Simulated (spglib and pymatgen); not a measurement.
ZrTa(SiRu)2: one structure

Consider the following.

```cif
data_Ru6Si6Ta3Zr3
_chemical_formula_sum 'Zr3 Ta3 Si6 Ru6'
_space_group_name_H-M_alt 'P 1'
_space_group_IT_number 1
_cell_length_a 6.56466
_cell_length_b 3.77113
_cell_length_c 11.26934
_cell_angle_alpha 90.000
_cell_angle_beta 90.286
_cell_angle_gamma 90.000
loop_
_space_group_symop_operation_xyz
  'x, y, z'
loop_
_atom_site_label
_atom_site_type_symbol
_atom_site_fract_x
_atom_site_fract_y
_atom_site_fract_z
_atom_site_occupancy
Zr1 Zr 0.28810 0.50000 0.71000 1
Zr2 Zr 0.28880 0.50000 0.28980 1
Zr3 Zr 0.78910 0.50000 0.79090 1
Ta1 Ta 0.42310 0.50000 0.00110 1
Ta2 Ta 0.92060 0.50000 0.49770 1
Ta3 Ta 0.78890 0.50000 0.20880 1
Si1 Si 0.00560 0.50000 0.00410 1
Si2 Si 0.50730 0.50000 0.49990 1
Si3 Si 0.99270 0.00000 0.33260 1
Si4 Si 0.49820 0.00000 0.83780 1
Si5 Si 0.50290 0.00000 0.16490 1
Si6 Si 0.99680 0.00000 0.66230 1
Ru1 Ru 0.25150 0.00000 0.49760 1
Ru2 Ru 0.75360 0.00000 0.00320 1
Ru3 Ru 0.62490 0.00000 0.37570 1
Ru4 Ru 0.12300 0.00000 0.87900 1
Ru5 Ru 0.12240 0.00000 0.12360 1
Ru6 Ru 0.62270 0.00000 0.62110 1
```

### Question
Determine the space group and list the independent atoms.

### Answer
Monoclinic, point group m, Pearson symbol mP18; the primitive cell holds 18 atoms. Sites, in one of the equivalent choices of origin:

Space group Pm (No. 6); a = 6.5647 Å, b = 3.7711 Å, c = 11.2693 Å, α = 90.00°, β = 90.29°, γ = 90.00°

```
atom  site  symmetry       x       y       z
----  ----  --------  ------  ------  ------
Zr      1b         m  0.2881  0.5000  0.7100
Zr      1b         m  0.2888  0.5000  0.2898
Zr      1b         m  0.7891  0.5000  0.7909
Ta      1b         m  0.4231  0.5000  0.0011
Ta      1b         m  0.9206  0.5000  0.4977
Ta      1b         m  0.7889  0.5000  0.2088
Si      1b         m  0.0056  0.5000  0.0041
Si      1b         m  0.5073  0.5000  0.4999
Si      1a         m  0.9927  0.0000  0.3326
Si      1a         m  0.4982  0.0000  0.8378
Si      1a         m  0.5029  0.0000  0.1649
Si      1a         m  0.9968  0.0000  0.6623
Ru      1a         m  0.2515  0.0000  0.4976
Ru      1a         m  0.7536  0.0000  0.0032
Ru      1a         m  0.6249  0.0000  0.3757
Ru      1a         m  0.1230  0.0000  0.8790
Ru      1a         m  0.1224  0.0000  0.1236
Ru      1a         m  0.6227  0.0000  0.6211
```

The structure is the DFT-relaxed one (GGA, GGA+U or r2SCAN) of Materials Project entry mp-1215289. Analysis: spglib and pymatgen, 0.01 Å.
